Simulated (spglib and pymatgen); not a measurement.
## Ti₃Zn in Pm-3m

Space group Pm-3m (No. 221); a = b = c = 4.004 Å, α = β = γ = 90.00°

```tsv
atom	site	symmetry	x	y	z
Ti	3c	4/mm.m	0.0000	0.5000	0.5000
Zn	1a	m-3m	0.0000	0.0000	0.0000
```

In a 2×2×2 supercell of the conventional cell, repeated periodically, the Zn atom at (0.0000, 0.0000, 0.0000) of the first cell is removed; no atom relaxes.

Give the symmetry of the changed crystal and its independent sites.

Cubic, point group m-3m (order 48, from 48), Pearson symbol cP31. Sites in one of the equivalent settings:

Space group Pm-3m (No. 221); a = b = c = 8.0075 Å, α = β = γ = 90.00°

```tsv
atom	site	symmetry	x	y	z
Ti	12i	m.m2	0.0000	0.2500	0.2500
Ti	12j	m.m2	0.2500	0.2500	0.5000
Zn	3d	4/mm.m	0.0000	0.0000	0.5000
Zn	3c	4/mm.m	0.0000	0.5000	0.5000
Zn	1b	m-3m	0.5000	0.5000	0.5000
```

The structure is the DFT-relaxed one (GGA, GGA+U or r2SCAN) of Materials Project entry mp-866186. Analysis: spglib and pymatgen, 0.01 Å.
